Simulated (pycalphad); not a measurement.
Source of the numbers: pycalphad with the COST 507 light-alloy database (1999); pressure 1 atm. The database dates from 1999; later assessments differ in places, in temperatures and in the compounds included. Amounts are mole fractions of atoms.

Problem. Give the equilibrium state of Al-14.85W (at.%) at 402 °C.

Solution. 
```
T = 675.00 K, P = 101325 Pa, N = 1 mol of atoms
G = -31907 J/mol, H = 1267 J/mol, S = 49.15 J/(mol K)  (SER reference)
chemical potentials (J/mol): Al -24070, W -76845
phase             fraction      x(Al)       x(W)
AL5W                0.7976     0.8333     0.1667
AL12W               0.2024     0.9231     0.0769
```

Problem. Give the equilibrium state of Al-14.85W (at.%) at 1302 °C.

Solution. AL4W, fraction 0.555, with 20.0 W at.%; liquid, fraction 0.445, with 8.4 W at.%.

Database names, with the compositions (at.%) that they take in these runs: AL4W: Al 80 W 20; AL5W: Al 83 W 17; AL12W: Al 92 W 8.
